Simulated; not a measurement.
This concerns the energy of one form of FeBiO3 over another. The value is E(A) − E(B), in meV per atom.

A: FeBiO3 (P4mm), 10 atoms in the cell; this is a structure built by hand that this text hasn't matched to a measured one; spin state with PBE: moments up on 1 and down on 1 atoms, net moment 0.0 μB a cell, k-point mesh 10×10×10 on the run's own vectors.
```yaml
crystal:
  lattice:
    - [5.28470, 0.00000, 0.00000]
    - [0.00000, 5.28470, 0.00000]
    - [-2.64235, -2.64235, 4.87143]
  atoms:
    - { symbol: Fe, position: [0.25585, 0.25585, 0.51170] }
    - { symbol: Bi, position: [0.96945, 0.46945, 0.93891] }
    - { symbol: O, position: [0.06687, 0.06687, 0.13374] }
    - { symbol: O, position: [0.07741, 0.57741, 0.65483] }
    - { symbol: O, position: [0.07741, 0.07741, 0.65483] }
    - { symbol: Fe, position: [0.75585, 0.75585, 0.51170] }
    - { symbol: Bi, position: [0.46945, 0.96945, 0.93891] }
    - { symbol: O, position: [0.56687, 0.56687, 0.13374] }
    - { symbol: O, position: [0.57741, 0.07741, 0.65483] }
    - { symbol: O, position: [0.57741, 0.57741, 0.65483] }
```
Directions of the spins with PBE, in the order of the atoms (0 for none): + 0 0 0 0 - 0 0 0 0.

B: FeBiO3 (R3c), 10 atoms in the cell; spin state with PBE: moments up on 1 and down on 1 atoms, net moment 0.0 μB a cell, k-point mesh 8×8×8 on the run's own vectors.
```xyz
10
Lattice="-2.8101 4.8672 0.0000 -5.6201 0.0000 0.0000 -2.8101 1.6224 4.6770" Properties=species:S:1:pos:R:3 pbc="T T T"
Fe    -2.8101     1.6224     1.5518
Fe    -8.4302     4.8672     3.8904
Bi    -5.6201     3.2448     2.3391
Bi    -8.4302     4.8672     0.0006
O     -4.4857     5.3647     3.0202
O     -4.3514     1.2024     3.0202
O     -8.0233     3.1673     3.0202
O     -6.7546     2.1199     0.6817
O     -4.0788     2.8247     0.6817
O     -6.0271     4.7897     0.6817
```
Directions of the spins with PBE, in the order of the atoms (0 for none): + - 0 0 0 0 0 0 0 0.

All numbers come from an electronic-structure code, plane waves with PAW, the program's default PAW set, cutoff 420 eV. The structures are at rest with PBE; other levels are single points on them. Neutral cells; Fermi-Dirac smearing of at most 0.05 eV in the solids, energies taken to zero width. The lattices are those relaxed with PBE, so at other levels the solids can be strained, which adds to the spread. The PAW files were made for PBE and serve at the other functionals too. Space groups of crystals are read within 0.01 Å. Static lattices, no vibrational contributions. Cells are local rest points, mostly with their start's symmetry. The runs are scalar-relativistic, without spin-orbit coupling. No Hubbard U is applied. Spin states are those reached from the starting moments, not proven ground states. The spin orders are those of the cells' starts and needn't be alike or lowest, so part of the difference is magnetic.

Levels: LDA, PBEsol.

Question: Do the levels agree on which is lower?

Answer: FeBiO3 (R3c) (B): LDA (20), PBEsol (14) (values in meV/atom; within 4 meV/atom of zero counts as too close to call). The levels shown span 6 meV/atom, from PBEsol (14) to LDA (20).
